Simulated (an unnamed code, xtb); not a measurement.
System: sum formula NaBH3, charge -1, multiplicity 1. It need not be the lowest isomer of its formula. 
Geometry from a B3LYP-D3(BJ)/def2-TZVP (unnamed code) optimisation:
```xyz
5

B      0.0197     0.0297    -1.7120
Na    -0.0146    -0.0220     1.2681
H      1.2169     0.0305    -1.7825
H     -0.5770     1.0675    -1.7852
H     -0.5778    -1.0043    -1.8212
```
Charge -1, spin multiplicity 1.

Harmonic wavenumbers from GFN2-xTB (xtb, at its own minimum), cm⁻¹: 201, 372, 373, 953, 1234, 1234, 1970, 1971, 2088.

Q: Give the harmonic wavenumbers at B3LYP-D3(BJ)/def2-TZVP (unnamed code, finite differences of forces, unscaled).

A: 123, 304, 304, 818, 1164, 1165, 2490, 2592, 2592 cm⁻¹. Zero-point energy 16.5 kcal/mol.

Q: From these and the geometry, give the ideal-gas thermochemistry at 298.15 K and 1 atm (rigid rotor, harmonic oscillator).

A: Point group C3v, rotational symmetry number 3. Rotational constants 116.8, 6.328, 6.328 GHz. S(trans) 36.74, S(rot) 19.57, S(vib) 6.13, S(elec, spin only) 0.00, S 62.4 cal/(mol K). H(298) - H(0) 3.40 kcal/mol; G - E(el) 1.3 kcal/mol.
